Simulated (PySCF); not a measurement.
Gas-phase reaction: GeO₂ + CS ⇌ GeS + CO₂

Method: PySCF energies plus ideal-gas RRHO corrections (1 bar). † marks an energy on the PBE0/def2-TZVP geometry and frequencies; other levels use their own. MP2 and CCSD(T) freeze the core. 6-31G* has spherical d functions here. All species are closed-shell singlets. B3LYP is the form with VWN-RPA correlation. Ge: all electrons, no relativistic terms. GeO₂: computed as isolated molecules; such fragments, hydroxides, amides, oligomers or adducts are transient or little studied in the gas. MP2 isn't extrapolated to the basis-set limit; its ΔH°(298 K) is -512.4 kJ in def2-SVP and -453.8 kJ in def2-TZVPP. CCSD(T) isn't extrapolated to the basis-set limit; its ΔH°(298 K) is -525.9 kJ in def2-SVP and -467.1 kJ in def2-TZVPP. The harmonic model lacks anharmonicity and excited electronic states, which grow with temperature; levels with a mode under 35 cm⁻¹ are left out. Warning, large T1 diagnostic: CS, GeO₂, GeS (CCSD(T)/def2-SVP†).

```
level               ΔE electronic, kJ  ΔH°(298 K), kJ  ΔS°(298 K), J/K  ΔG°(1200 K), kJ
------------------  -----------------  --------------  ---------------  ---------------
B3LYP/6-31G*                     -570            -560               -7             -547
B3LYP/def2-TZVP†                 -524            -514               -6             -502
CCSD(T)/def2-SVP†                -536            -526               -6             -514
MP2/def2-TZVPP†                  -464            -454               -6             -442
PBE/def2-TZVP†                   -507            -497               -6             -485
PBE0/def2-TZVP                   -543            -533               -6             -521
ωB97X-V/def2-TZVP†               -518            -507               -6             -496
```
ΔH° is lowest at B3LYP/6-31G* and highest at MP2/def2-TZVPP†. No reference value is set beside these.
